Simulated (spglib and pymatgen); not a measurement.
**LaCu₂Ni₃ in P6/mmm**

Space group P6/mmm (No. 191); a = 5.0414 Å, b = 5.0414 Å, c = 3.9278 Å, α = 90.00°, β = 90.00°, γ = 120.00°

| atom | site | symmetry | x | y | z |
|---|---|---|---|---|---|
| La | 1a | 6/mmm | 0.0000 | 0.0000 | 0.0000 |
| Cu | 2c | -6m2 | 0.3333 | 0.6667 | 0.0000 |
| Ni | 3g | mmm | 0.5000 | 0.5000 | 0.5000 |

The cell is strained by +3 % along [001]; perpendicular directions and fractional coordinates are kept.

Problem. What space group results, and how do the sites split?

Solution. Hexagonal, point group 6/mmm (order 24, from 24), Pearson symbol hP6. Geometry alone; nothing is said of energy. Sites in one of the equivalent settings:

Space group P6/mmm (No. 191); a = b = 5.0414 Å, c = 4.0456 Å, α = β = 90.00°, γ = 120.00°

| atom | site | symmetry | x | y | z |
|---|---|---|---|---|---|
| La | 1a | 6/mmm | 0.0000 | 0.0000 | 0.0000 |
| Cu | 2c | -6m2 | 0.3333 | 0.6667 | 0.0000 |
| Ni | 3g | mmm | 0.5000 | 0.5000 | 0.5000 |

Structure: Materials Project mp-1222916, relaxed with DFT. By spglib and pymatgen, symprec 0.01 Å.
